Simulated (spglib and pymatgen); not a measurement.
```yaml
crystal:
  lattice:
    - [-3.26974, 3.26974, 2.05283]
    - [3.26974, -3.26974, 2.05283]
    - [3.26974, 3.26974, -2.05283]
  atoms:
    - { symbol: Li, position: [0.18521, 0.40019, 0.58318] }
    - { symbol: Li, position: [0.60203, 0.18521, 0.78502] }
    - { symbol: Li, position: [0.81701, 0.60203, 0.41682] }
    - { symbol: Li, position: [0.40019, 0.81701, 0.21498] }
    - { symbol: W, position: [0.03990, 0.03990, 0.00000] }
    - { symbol: O, position: [0.71578, 0.90188, 0.63668] }
    - { symbol: O, position: [0.07910, 0.71578, 0.81390] }
    - { symbol: O, position: [0.26520, 0.07910, 0.36332] }
    - { symbol: O, position: [0.90188, 0.26520, 0.18610] }
    - { symbol: O, position: [0.49111, 0.49111, 0.00000] }
```

Q: Write the same structure as an XYZ file.

A: 
```xyz
10
Lattice="-3.2697 3.2697 2.0528 3.2697 -3.2697 2.0528 3.2697 3.2697 -2.0528" Properties=species:S:1:pos:R:3 pbc="T T T"
Li     2.6098     1.2039     0.0046
Li     1.2039     3.9297     0.0046
Li     0.6600     2.0658     2.0574
Li     2.0658    -0.6600     2.0574
W      0.0000     0.0000     0.1638
O      2.6903     1.4733     2.0138
O      4.7430     0.5795    -0.0390
O      0.5795     1.7965    -0.0390
O     -1.4733     2.6903     2.0138
O      0.0000     0.0000     2.0163
```

Structure: Materials Project mp-690542, relaxed with DFT. Worked out with spglib and pymatgen to 0.01 Å.
